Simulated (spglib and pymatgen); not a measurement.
Space group P6₃/mmc (No. 194); a = 4.4921 Å, b = 4.4921 Å, c = 8.0471 Å, α = 90.00°, β = 90.00°, γ = 120.00°

```csv
atom,site,symmetry,x,y,z
La,2a,-3m.,0.0000,0.0000,0.0000
Zn,2d,-6m2,0.6667,0.3333,0.2500
Ga,2c,-6m2,0.3333,0.6667,0.2500
```

All Zn atoms are moved by 0.15 Å along [001], the rest is kept.

### Question
Give the symmetry of the changed crystal and its independent sites.

### Answer
Hexagonal, point group 6mm (order 12, from 24), Pearson symbol hP6. (No energy is implied.) Sites in one of the equivalent settings:

Space group P6₃mc (No. 186); a = b = 4.492 Å, c = 8.047 Å, α = β = 90.00°, γ = 120.00°

| atom | site | symmetry | x | y | z |
|---|---|---|---|---|---|
| La | 2a | 3m. | 0.0000 | 0.0000 | 0.0000 |
| Zn | 2b | 3m. | 0.6667 | 0.3333 | 0.2686 |
| Ga | 2b | 3m. | 0.3333 | 0.6667 | 0.2500 |

The structure is the DFT-relaxed one (GGA, GGA+U or r2SCAN) of Materials Project entry mp-1018757. Analysis: spglib and pymatgen, 0.01 Å.
